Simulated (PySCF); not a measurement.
Gas-phase reaction: 4 SiH + 3 C₄H₁₀ (n-butane) = 4 ethylsilane + C₄H₂

Energies from PySCF, thermal terms from the rigid-rotor harmonic-oscillator model, ideal gas at 1 bar. S°(298 K) at PBE0/def2-TZVP differs from the NASA 1993 table for C₄H₁₀ (n-butane) (-9 J/mol/K); whether the harmonic model or the table's entry is off was not settled. † marks an energy on the PBE0/def2-TZVP geometry and frequencies; other levels use their own. CCSD(T) freezes the core. 6-31G* has spherical d functions here. Open shells (unrestricted): SiH (multiplicity 2, electronic degeneracy 4); the rest are closed-shell singlets. Spin-orbit splitting is ignored; it lowers the true energy and changes the entropy of SiH. B3LYP is the form with VWN-RPA correlation. CCSD(T) isn't extrapolated to the basis-set limit. The harmonic model lacks anharmonicity and excited electronic states, which grow with temperature; levels with a mode under 35 cm⁻¹ are left out. Internal rotation in C₄H₁₀ (n-butane), ethylsilane is treated as a harmonic vibration of one conformer, which makes the entropy rough.

ΔH° and ΔS° at 298 K: B3LYP/def2-TZVP† -763 kJ, -256 J/K; CCSD(T)/def2-SVP† -666 kJ, -256 J/K; HF/6-31G* -509 kJ, -264 J/K.

Problem. With the heat capacities included, give log10 K (1 bar) at 500, 600, 800, 1400, 1800 K from B3LYP/def2-TZVP†, CCSD(T)/def2-SVP†, HF/6-31G*.

Solution. 
```
T (K)  B3LYP/def2-TZVP†  CCSD(T)/def2-SVP†  HF/6-31G*
-----  ----------------  -----------------  ---------
500                66.5               56.5       39.6
600                53.4               45.0       30.8
800                37.2               30.9       20.1
1400               16.8               13.2        6.7
1800               11.0                8.2        2.9
```
